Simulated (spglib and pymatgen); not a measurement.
# CdSe2 structure problem

This cell was written in a non-standard basis with a shifted origin.

```yaml
crystal:
  lattice:
    - [-8.57601, 4.16773, -0.35198]
    - [-5.09159, -10.29481, 2.15762]
    - [-2.45819, 6.01684, 1.80996]
  atoms:
    - { symbol: Cd, position: [0.66997, 0.45741, 0.58983] }
    - { symbol: Cd, position: [0.16997, 0.95741, 0.08983] }
    - { symbol: Cd, position: [0.66997, 0.95741, 0.08983] }
    - { symbol: Cd, position: [0.16997, 0.45741, 0.58983] }
    - { symbol: Se, position: [0.16997, 0.55993, 0.08983] }
    - { symbol: Se, position: [0.66997, 0.05993, 0.79487] }
    - { symbol: Se, position: [0.16997, 0.35489, 0.08983] }
    - { symbol: Se, position: [0.66997, 0.85489, 0.38479] }
    - { symbol: Se, position: [0.37501, 0.85489, 0.17975] }
    - { symbol: Se, position: [0.46493, 0.55993, 0.29487] }
    - { symbol: Se, position: [0.87501, 0.35489, 0.88479] }
    - { symbol: Se, position: [0.96493, 0.05993, 0.99991] }
```

**Question.** Determine the space group and list the independent atoms.

**Answer.** Cubic, point group m-3, Pearson symbol cP12; the primitive cell holds 12 atoms. Sites, in one of the equivalent choices of origin:

Space group Pa-3 (No. 205); a = 6.747 Å, b = 6.747 Å, c = 6.747 Å, α = 90.00°, β = 90.00°, γ = 90.00°

```json
[
 {"atom": "Cd", "site": "4a", "symmetry": ".-3.", "x": "0.0000", "y": "0.0000", "z": "0.0000"},
 {"atom": "Se", "site": "8c", "symmetry": ".3.", "x": "0.3975", "y": "0.3975", "z": "0.3975"}
]
```

Coordinates from mp-1095493 of the Materials Project (computed, not measured). Worked out with spglib and pymatgen to 0.01 Å.
